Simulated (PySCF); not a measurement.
Gas-phase reaction: 2 SiCl2F2 ⇌ 2 SiCl + F2 + 2 ClF

Method: PySCF energies (xtb for GFN2) plus ideal-gas RRHO corrections (1 bar). † marks an energy on the PBE0/def2-TZVP geometry and frequencies; other levels use their own. MP2 freezes the core. Open shells (unrestricted): SiCl (multiplicity 2); the rest are closed-shell singlets. GFN2 has no spin-polarisation term. Spin-orbit splitting is ignored; it lowers the true energy and changes the entropy of SiCl. B3LYP is the form with VWN-RPA correlation. MP2 isn't extrapolated to the basis-set limit.

| level | ΔH°(298 K), kJ |
|---|---|
| B3LYP/def2-TZVP† | 2333 |
| GFN2-xTB | 1978 |
| HF/def2-TZVP† | 2444 |
| M06-2X/def2-TZVP† | (withheld) |
| MP2/def2-SVP† | (withheld) |
| PBE/def2-SVP | (withheld) |
| PBE0/def2-QZVP† | 2389 |
| PBE0/def2-TZVP | (withheld) |
| ωB97M-V/def2-TZVP† | 2425 |

Q: What belongs in the gaps?

A: 
- M06-2X/def2-TZVP†, ΔH°(298 K), kJ: 2462
- MP2/def2-SVP†, ΔH°(298 K), kJ: 2442
- PBE/def2-SVP, ΔH°(298 K), kJ: 2252
- PBE0/def2-TZVP, ΔH°(298 K), kJ: 2386
